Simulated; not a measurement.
## Ge (diamond structure), cut as (100) films, dihydride: gap against thickness

Level of theory: PBE (plane waves to 420 eV, PAW).

Model cells with vacuum, atoms relaxed in the symmetry of the start, in-plane lattice held; no spin polarisation, no spin-orbit coupling. t is the distance of the outer layers as cut. 9 of 17 runs at hand, spread evenly through the series. Cells whose bonds changed on relaxing and films under three layers or without a resolved gap are not counted.

```
cell    t (Å)  Kohn-Sham gap (eV)   fit  residual
------  -----  ------------------  ----  --------
Ge3H4    2.88                2.63  2.83     -0.20
Ge5H4    5.76                1.85  1.56      0.29
Ge7H4    8.64                1.36  1.14      0.22
Ge9H4   11.52                1.08  0.93      0.15
Ge11H4  14.40                0.82  0.80      0.02
Ge13H4  17.28                0.67  0.72     -0.05
Ge15H4  20.16                0.52  0.66     -0.14
Ge21H4  28.80                0.27  0.55     -0.28
```

Least squares on these 8 rows with a + b/t gives a = 0.2975, b = 7.294; the standard error (residuals over rows less coefficients) is 0.221 eV. It is the least of the forms tried; the others: a + b/t^1.5, 0.318 eV; a + b/t^2, 0.388 eV. The chosen form's error is 28 % of the rows' own spread, so it follows them only loosely.

Problem. One run of the series is withheld: Ge27H4, t (Å) 37.44. What does the fit predict for it, and what does the run give?

Solution. The fit gives 0.49 eV; the run gives 0.13 eV. The fit is high by 0.36 eV, within twice its standard error. The row lies beyond the fitted range.
